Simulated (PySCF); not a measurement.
Gas-phase reaction: PbCl2 + 2 Cl = PbCl4

Method: PySCF energies plus ideal-gas RRHO corrections (1 bar). 'Table' is the NASA 1993 thermochemical table (part measured, part estimated). The levels and the table disagree on Pb(II) against Pb(IV) halides; the missing spin-orbit coupling or old entries may matter. † marks an energy on the PBE0/def2-TZVP geometry and frequencies. MP2 and CCSD(T) freeze the core. Open shells (unrestricted): Cl (multiplicity 2); the rest are closed-shell singlets. Spin-orbit splitting is ignored; it lowers the true energy and changes the entropy of Cl. B3LYP is the form with VWN-RPA correlation. Pb: scalar-relativistic def2 core potential, no spin-orbit coupling. For this reaction the table lies outside the span of B3LYP, CCSD(T), M06-2X, MP2, PBE0, r2SCAN, ωB97M-V, ωB97X-V in their largest bases here; which side is off was not settled. MP2 isn't extrapolated to the basis-set limit. CCSD(T) isn't extrapolated to the basis-set limit. The table's entry may be an old estimate for PbCl2, PbCl4 (not checked at source).

```
level               ΔH°(298 K), kJ
------------------  --------------
table                       -621.0
B3LYP/def2-TZVP†                 …
CCSD(T)/def2-SVP†           -311.8
HF/def2-TZVP†                    …
M06-2X/def2-TZVP†           -342.0
MP2/def2-SVP†               -342.0
PBE0/def2-SVP†                   …
LDA/def2-TZVP†              -473.6
ωB97X-V/def2-TZVP†               …
```

### Question
Some entries are withheld; supply them.

### Answer

- B3LYP/def2-TZVP†, ΔH°(298 K), kJ: -312.2
- HF/def2-TZVP†, ΔH°(298 K), kJ: -174.3
- PBE0/def2-SVP†, ΔH°(298 K), kJ: -340.9
- ωB97X-V/def2-TZVP†, ΔH°(298 K), kJ: -359.8
